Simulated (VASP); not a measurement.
# CrTe2 with PBEsol + D3(BJ) + U: from relaxation to properties, part 9 of 11

Aim: relax CrTe2, then compute properties on the relaxed cell. The start is a computed cell from the Materials Project.

VASP 6.6.1, plane waves and PAW; the level of theory is named at each step.

Still holding for the runs below: The magnetic order is the lowest of the few collinear ones that converged above; longer or canted patterns were not tried. The cell is doubled for it, so bands and modes from the zone boundary of the chemical cell fold onto Γ and the labels are those of the larger cell. A U on the itinerant d states of such a compound is hard to justify; it moves the bands at the Fermi level and favours large moments.

So far. Step 9 (Single point with fields (PBEsol + D3(BJ) + U)): In this run the pressure is 0.04 GPa, small enough to go on. Step 10 (Bands along the symmetry lines (PBEsol + D3(BJ) + U)): There is no gap at this level. The relaxed cell has a = 3.847, c = 5.615 Å (conventional setting).

**11. Density of states (PBEsol + D3(BJ) + U)**

Level of this step: PBEsol with D3(BJ), DFT+U (Cr d 4 eV), spin-polarised from an antiferromagnetic start; plane waves and PAW (Cr_pv, Te) (VASP).

Here the states are counted by energy and projected on the atoms. The mesh is finer than in the run before.

File INCAR:

```
SYSTEM = CrTe2
PREC = Accurate
ENCUT = 400
EDIFF = 1E-06
NELM = 100
ISMEAR = -5
SIGMA = 0.05
LREAL = .FALSE.
ALGO = Normal
GGA = PS
IVDW = 12
NBANDS = 43
ISPIN = 2
MAGMOM = 3.555 -3.555 -0.226 0.226 -0.226 0.226
LDAU = .TRUE.
LDAUTYPE = 2
LDAUL = 2 -1
LDAUU = 4 0
LDAUJ = 0 0
LDAUPRINT = 1
LASPH = .TRUE.
LMAXMIX = 4
LORBIT = 11
LWAVE = .FALSE.
LCHARG = .FALSE.
KPAR = 8
NEDOS = 2001
```

File POSCAR:

```
CrTe2
1.0
    3.8474752635      0.0000000000      0.0000000000
   -1.9237376318      3.3320113187      0.0000000000
    0.0000000000      0.0000000000     11.2292392078
Cr Te
2 4
Direct
    0.0000000000      0.0000000000      0.2500000000
    0.0000000000      0.0000000000      0.7500000000
    0.3333333300      0.6666666700      0.1123080969
    0.3333333300      0.6666666700      0.6123080969
    0.6666666700      0.3333333300      0.3876919031
    0.6666666700      0.3333333300      0.8876919031
```

File KPOINTS:

```
Automatic mesh
0
Gamma
12 12 4
0 0 0
```

PAW data sets: Cr_pv and Te (PBE family, release 64).

Launch:

```bash
> mpirun -np 8 vasp_std
```

Output:

```text
[... set-up lines as in an earlier step ...]
 entering main loop
       N       E                     dE             d eps       ncg     rms          rms(c)
DAV:   1     0.336614312226E+03    0.33661E+03   -0.19658E+04 13204   0.839E+02
DAV:   2    -0.801683769968E+01   -0.34463E+03   -0.32366E+03 12768   0.244E+02
DAV:   3    -0.295408462276E+02   -0.21524E+02   -0.20920E+02 14153   0.651E+01
DAV:   4    -0.300256545190E+02   -0.48481E+00   -0.48313E+00 13823   0.946E+00
DAV:   5    -0.300434299647E+02   -0.17775E-01   -0.17771E-01 18078   0.182E+00    0.212E+01
DAV:   6    -0.353843554319E+02   -0.53409E+01   -0.28671E+01 13105   0.439E+01    0.280E+01
DAV:   7    -0.296924459547E+02    0.56919E+01   -0.14423E+01 14445   0.374E+01    0.831E+00
DAV:   8    -0.300312278425E+02   -0.33878E+00   -0.12893E+00 14332   0.438E+00    0.467E+00
DAV:   9    -0.300456160704E+02   -0.14388E-01   -0.22004E-01 16441   0.268E+00    0.240E+00
DAV:  10    -0.300793785463E+02   -0.33762E-01   -0.73386E-02 14089   0.205E+00    0.179E+00
DAV:  11    -0.301068977345E+02   -0.27519E-01   -0.26780E-02 15539   0.103E+00    0.985E-01
DAV:  12    -0.301022333103E+02    0.46644E-02   -0.88872E-03 15104   0.836E-01    0.514E-01
DAV:  13    -0.301022036994E+02    0.29611E-04   -0.41754E-03 15267   0.516E-01    0.271E-01
DAV:  14    -0.301025591941E+02   -0.35549E-03   -0.18373E-03 14582   0.249E-01    0.616E-02
DAV:  15    -0.301026426610E+02   -0.83467E-04   -0.14805E-04 13356   0.760E-02    0.337E-02
DAV:  16    -0.301026671777E+02   -0.24517E-04   -0.16729E-05 15595   0.239E-02    0.265E-02
DAV:  17    -0.301026710765E+02   -0.38988E-05   -0.37443E-06 13860   0.110E-02    0.181E-02
DAV:  18    -0.301026710441E+02    0.32421E-07   -0.18312E-06 11888   0.834E-03
   1 F= -.33180382E+02 E0= -.33180382E+02  d E =0.000000E+00  mag=    -0.0000
 -----------------------------------------------------------------------------
|                                                                             |
|           W    W    AA    RRRRR   N    N  II  N    N   GGGG   !!!           |
|           W    W   A  A   R    R  NN   N  II  NN   N  G    G  !!!           |
|           W    W  A    A  R    R  N N  N  II  N N  N  G       !!!           |
|           W WW W  AAAAAA  RRRRR   N  N N  II  N  N N  G  GGG   !            |
|           WW  WW  A    A  R   R   N   NN  II  N   NN  G    G                |
|           W    W  A    A  R    R  N    N  II  N    N   GGGG   !!!           |
|                                                                             |
|     Tetrahedron method does not include variations of the Fermi             |
|     occupations, so forces and stress will be inaccurate. We suggest        |
|     using a different smearing scheme ISMEAR = 1 or 2 for metals in         |
|     relaxations.                                                            |
|                                                                             |
 -----------------------------------------------------------------------------
```

Run time: 2 min. Hardware: 8 MPI ranks of Intel Xeon Platinum 8259CL at 2.50GHz (Skylake/Cascade Lake), shared host; peak memory 4.5 GiB.

Parts of OUTCAR (step 11):

```text
   k-points           NKPTS =     69   k-points in BZ     NKDIM =     69   number of bands    NBANDS=     43

   NELECT =      48.0000    total number of electrons

atom =   1  type =  1  l = 2

 onsite density matrix

spin component  1

  0.8001 -0.0000  0.0000 -0.1293  0.0000
 -0.0000  0.6794 -0.0000 -0.0000 -0.1293
  0.0000 -0.0000  0.8759 -0.0000  0.0000
 -0.1293 -0.0000 -0.0000  0.6794  0.0000
  0.0000 -0.1293  0.0000  0.0000  0.8001

spin component  2

  0.0617  0.0000  0.0000  0.0525  0.0000
  0.0000  0.1054  0.0000 -0.0000  0.0525
  0.0000  0.0000  0.0228  0.0000  0.0000
  0.0525 -0.0000  0.0000  0.1054 -0.0000
  0.0000  0.0525  0.0000 -0.0000  0.0617

 occupancies and eigenvectors

  o =  0.0228  v =  0.0000  0.0000  0.0000  0.0000  0.0000 -0.0000  0.0000  1.0000  0.0000 -0.0000      0.0000  0.0000  0.0000  0.0000  0.0000  0.0000  0.0000  0.0000  0.0000  0.0000
  o =  0.0267  v =  0.0000  0.0000  0.0000  0.0000  0.0000 -0.7976  0.1579 -0.0000  0.5318 -0.2368      0.0000  0.0000  0.0000  0.0000  0.0000  0.0000  0.0000  0.0000  0.0000  0.0000
  o =  0.0267  v =  0.0000  0.0000  0.0000  0.0000  0.0000 -0.2368 -0.5318  0.0000  0.1579  0.7976      0.0000  0.0000  0.0000  0.0000  0.0000  0.0000  0.0000  0.0000  0.0000  0.0000
  o =  0.1404  v =  0.0000  0.0000  0.0000  0.0000  0.0000 -0.5318 -0.2368 -0.0000 -0.7976 -0.1579      0.0000  0.0000  0.0000  0.0000  0.0000  0.0000  0.0000  0.0000  0.0000  0.0000
  o =  0.1404  v =  0.0000  0.0000  0.0000  0.0000  0.0000  0.1579 -0.7976 -0.0000  0.2368 -0.5318      0.0000  0.0000  0.0000  0.0000  0.0000  0.0000  0.0000  0.0000  0.0000  0.0000
  o =  0.5970  v =  0.5150  0.2401 -0.0000  0.8085  0.1529  0.0000  0.0000  0.0000  0.0000  0.0000      0.0000  0.0000  0.0000  0.0000  0.0000  0.0000  0.0000  0.0000  0.0000  0.0000
  o =  0.5970  v =  0.1529 -0.8085  0.0000  0.2401 -0.5150  0.0000  0.0000  0.0000  0.0000  0.0000      0.0000  0.0000  0.0000  0.0000  0.0000  0.0000  0.0000  0.0000  0.0000  0.0000
  o =  0.8759  v =  0.0000 -0.0000 -1.0000 -0.0000  0.0000  0.0000  0.0000  0.0000  0.0000  0.0000      0.0000  0.0000  0.0000  0.0000  0.0000  0.0000  0.0000  0.0000  0.0000  0.0000
  o =  0.8825  v =  0.8085 -0.1529  0.0000 -0.5150  0.2401  0.0000  0.0000  0.0000  0.0000  0.0000      0.0000  0.0000  0.0000  0.0000  0.0000  0.0000  0.0000  0.0000  0.0000  0.0000
  o =  0.8825  v = -0.2401 -0.5150  0.0000  0.1529  0.8085  0.0000  0.0000  0.0000  0.0000  0.0000      0.0000  0.0000  0.0000  0.0000  0.0000  0.0000  0.0000  0.0000  0.0000  0.0000

atom =   2  type =  1  l = 2

 onsite density matrix

spin component  1

spin component  2

 occupancies and eigenvectors

  o =  0.0228  v = -0.0000  0.0000  1.0000  0.0000 -0.0000  0.0000  0.0000  0.0000  0.0000  0.0000      0.0000  0.0000  0.0000  0.0000  0.0000  0.0000  0.0000  0.0000  0.0000  0.0000
  o =  0.0267  v = -0.7976  0.1580 -0.0000  0.5317 -0.2370  0.0000  0.0000  0.0000  0.0000  0.0000      0.0000  0.0000  0.0000  0.0000  0.0000  0.0000  0.0000  0.0000  0.0000  0.0000
  o =  0.0267  v = -0.2370 -0.5317  0.0000  0.1580  0.7976  0.0000  0.0000  0.0000  0.0000  0.0000      0.0000  0.0000  0.0000  0.0000  0.0000  0.0000  0.0000  0.0000  0.0000  0.0000
  o =  0.1404  v = -0.5318 -0.2368 -0.0000 -0.7976 -0.1579  0.0000  0.0000  0.0000  0.0000  0.0000      0.0000  0.0000  0.0000  0.0000  0.0000  0.0000  0.0000  0.0000  0.0000  0.0000
  o =  0.1404  v =  0.1579 -0.7976 -0.0000  0.2368 -0.5318  0.0000  0.0000  0.0000  0.0000  0.0000      0.0000  0.0000  0.0000  0.0000  0.0000  0.0000  0.0000  0.0000  0.0000  0.0000
  o =  0.5970  v =  0.0000  0.0000  0.0000  0.0000  0.0000  0.5150  0.2401 -0.0000  0.8085  0.1529      0.0000  0.0000  0.0000  0.0000  0.0000  0.0000  0.0000  0.0000  0.0000  0.0000
  o =  0.5970  v =  0.0000  0.0000  0.0000  0.0000  0.0000  0.1529 -0.8085  0.0000  0.2401 -0.5150      0.0000  0.0000  0.0000  0.0000  0.0000  0.0000  0.0000  0.0000  0.0000  0.0000
  o =  0.8759  v =  0.0000  0.0000  0.0000  0.0000  0.0000  0.0000 -0.0000 -1.0000 -0.0000  0.0000      0.0000  0.0000  0.0000  0.0000  0.0000  0.0000  0.0000  0.0000  0.0000  0.0000
  o =  0.8825  v =  0.0000  0.0000  0.0000  0.0000  0.0000  0.8085 -0.1529  0.0000 -0.5150  0.2401      0.0000  0.0000  0.0000  0.0000  0.0000  0.0000  0.0000  0.0000  0.0000  0.0000
  o =  0.8825  v =  0.0000  0.0000  0.0000  0.0000  0.0000 -0.2401 -0.5150  0.0000  0.1529  0.8085      0.0000  0.0000  0.0000  0.0000  0.0000  0.0000  0.0000  0.0000  0.0000  0.0000

 E-fermi :   7.3444

 spin component 1
 k-point     1 :       0.0000    0.0000    0.0000
  band No.  band energies     occupation
    ...
     16       5.2159      1.00000
     17       5.2397      1.00000
     18       6.3743      1.00000
     19       6.3743      1.00000
     20       6.4372      1.00000
     21       7.5884     -0.03144
     22       7.5884      0.00000
     23       8.3905      0.00000
     24       8.3905      0.00000
     25       9.5914      0.00000
    ...

 k-point     2 :       0.0833    0.0000    0.0000
  band No.  band energies     occupation
    ...
     16       5.1618      1.00000
     17       5.3687      1.00000
     18       6.0770      1.00000
     19       6.3221      1.00000
     20       6.3313      1.00000
     21       7.4105      0.48552
     22       7.4906      0.06908
     23       7.8776      0.00000
     24       8.1602      0.00000
     25       8.8735      0.00000
    ...

 Edisp (eV)   -3.07771

  Total       0.11836     0.11836    -0.11781    -0.00000     0.00000     0.00000
  in kB       1.31734     1.31734    -1.31117    -0.00000     0.00000     0.00000
  external pressure =        0.44 kB  Pullay stress =        0.00 kB

 POSITION                                       TOTAL-FORCE (eV/Angst)
 -----------------------------------------------------------------------------------
      0.00000      0.00000      2.80731        -0.000000      0.000000     -0.000000
      0.00000      0.00000      8.42193        -0.000000      0.000000     -0.000000
     -0.00000      2.22134      1.26113         0.000000     -0.000000      0.022977
     -0.00000      2.22134      6.87575         0.000000     -0.000000      0.022977
      1.92374      1.11067      4.35349        -0.000000      0.000000     -0.022977
      1.92374      1.11067      9.96810        -0.000000      0.000000     -0.022977
 -----------------------------------------------------------------------------------
    total drift:                               -0.000000     -0.000000      0.000000

  FREE ENERGIE OF THE ION-ELECTRON SYSTEM (eV)
  ---------------------------------------------------
  free  energy   TOTEN  =       -33.1803823928 eV

  energy  without entropy=      -33.1803823928  energy(sigma->0) =      -33.18038239

 magnetization (x)
# of ion       s       p       d       tot
------------------------------------------
    1        0.048   0.040   3.465   3.554
    2       -0.048  -0.040  -3.465  -3.554
    3        0.000  -0.239   0.011  -0.228
    4       -0.000   0.239  -0.011   0.228
    5        0.000  -0.239   0.011  -0.228
    6       -0.000   0.239  -0.011   0.228
--------------------------------------------------
tot          0.000  -0.000   0.000  -0.000

[... 6 parts as in an earlier step ...]

[... 10 further parts left out ...]
```

With tetrahedra the forces and stress of a metal are not exact derivatives of the energy.

This step gave:

```yaml
scf_cycles: 18
irreducible_k_points: 69
free_energy_toten: -33.18 eV
fermi_energy: 7.344 eV
pressure: 0.04412 GPa
dos_at_the_fermi_level: 2.879 states/eV/cell
```

The density of states has structure finer than the step of the table below, so its rows give means over 0.5 eV, whole bins alone (the curve runs from -12.0 to 2.02 eV). Peaks (eV: height): total -2.94: 8.69, -2.40: 8.31, -2.13: 10.8, 1.66: 8.44; Cr d -2.67: 3.78, -2.13: 6.00, 1.66: 3.53; Te p -4.66: 2.38, -1.32: 2.53, 1.66: 2.09, 1.83: 2.37; Cr p -1.68: 0.131, -1.32: 0.155, -0.69: 0.158, -0.33: 0.163; Te s -10.88: 3.08, -10.34: 5.26.

States under -12.0 eV and over 2.0 eV are left out; both spin channels agree and are summed. The density of states by energy, zero at the Fermi level; means over each step; values in states/eV/cell:

| energy (eV) | total | Cr d | Te p | Cr p | Te s | Cr s | Te d |
| --- | --- | --- | --- | --- | --- | --- | --- |
| -11.5 | 2.19 | 0.0107 | 0.0206 | 0.0173 | 1.34 | 0.0319 | 0 |
| -11.0 | 3.98 | 0.0361 | 0.0322 | 0.0349 | 2.55 | 0.0378 | 0.00267 |
| -10.5 | 5.15 | 0.0821 | 0.0387 | 0.0502 | 3.46 | 0.0348 | 0.00258 |
| -10.0 | 2.27 | 0.0484 | 0.0134 | 0.0214 | 1.57 | 0.00530 | 6.2e-4 |
| -9.5 | 0 | 0 | 0 | 0 | 0 | 0 | 0 |
| -9.0 | 0 | 0 | 0 | 0 | 0 | 0 | 0 |
| -8.5 | 0 | 0 | 0 | 0 | 0 | 0 | 0 |
| -8.0 | 0 | 0 | 0 | 0 | 0 | 0 | 0 |
| -7.5 | 0 | 0 | 0 | 0 | 0 | 0 | 0 |
| -7.0 | 0 | 0 | 0 | 0 | 0 | 0 | 0 |
| -6.5 | 0 | 0 | 0 | 0 | 0 | 0 | 0 |
| -6.0 | 0 | 0 | 0 | 0 | 0 | 0 | 0 |
| -5.5 | 0.527 | 0.0487 | 0.151 | 0.00278 | 0.00638 | 0.0356 | 0.00100 |
| -5.0 | 3.60 | 0.292 | 1.09 | 0.0482 | 0.0539 | 0.167 | 0.00892 |
| -4.5 | 4.94 | 0.516 | 1.52 | 0.0810 | 0.0991 | 0.139 | 0.0139 |
| -4.0 | 3.34 | 0.522 | 1.01 | 0.0431 | 0.0860 | 0.0806 | 0.0126 |
| -3.5 | 3.37 | 0.676 | 0.970 | 0.0453 | 0.0738 | 0.0919 | 0.0192 |
| -3.0 | 7.14 | 2.89 | 1.53 | 0.0967 | 0.0800 | 0.0950 | 0.0489 |
| -2.5 | 7.65 | 3.54 | 1.58 | 0.102 | 0.0570 | 0.0631 | 0.0505 |
| -2.0 | 7.85 | 3.89 | 1.55 | 0.105 | 0.0791 | 0.107 | 0.0441 |
| -1.5 | 6.06 | 1.75 | 1.90 | 0.123 | 0.0792 | 0.0652 | 0.0481 |
| -1.0 | 5.58 | 1.30 | 1.96 | 0.123 | 0.102 | 0.0510 | 0.0503 |
| -0.5 | 4.13 | 0.774 | 1.57 | 0.141 | 0.0788 | 0.0242 | 0.0399 |
| 0.0 | 3.03 | 0.458 | 1.25 | 0.114 | 0.0604 | 0.0133 | 0.0295 |
| 0.5 | 1.78 | 0.229 | 0.797 | 0.0693 | 0.0311 | 0.00513 | 0.0185 |
| 1.0 | 0.719 | 0.0777 | 0.342 | 0.0241 | 0.0161 | 0.00146 | 0.00709 |
| 1.5 | 3.59 | 1.43 | 0.937 | 0.0207 | 0.0802 | 0.0301 | 0.0693 |

The finer mesh and the other smearing move the Fermi level by +0.00 eV from the 8×8×3 run, a small shift, which tests the Fermi level alone. Of the states within 0.3 eV of the Fermi level, the largest shares in the PAW spheres are Te p 41 % and Cr d 15 %. The rest lies in smaller channels or between the spheres.

[end of part 9 of 11]

[Lines on the potential files, build, host, timing and source positions are cut from VASP's logs without a mark.]

[Logs are printed without paths, hosts, clocks, repeated set-up lines and the standing remarks that a program may print on its own settings, such as how far it seeks lower states.]

[Hosts, paths, dates, database ids (printed as entryN), source tags and the programs' standing remarks are cut or masked in the printed files.]

[A measured line is paired with the nearest computed mode of its activity, which favours agreement.]

[In band tables of VASP the shares of atoms and orbitals are scaled to a sum of 1 inside the atoms' spheres.]
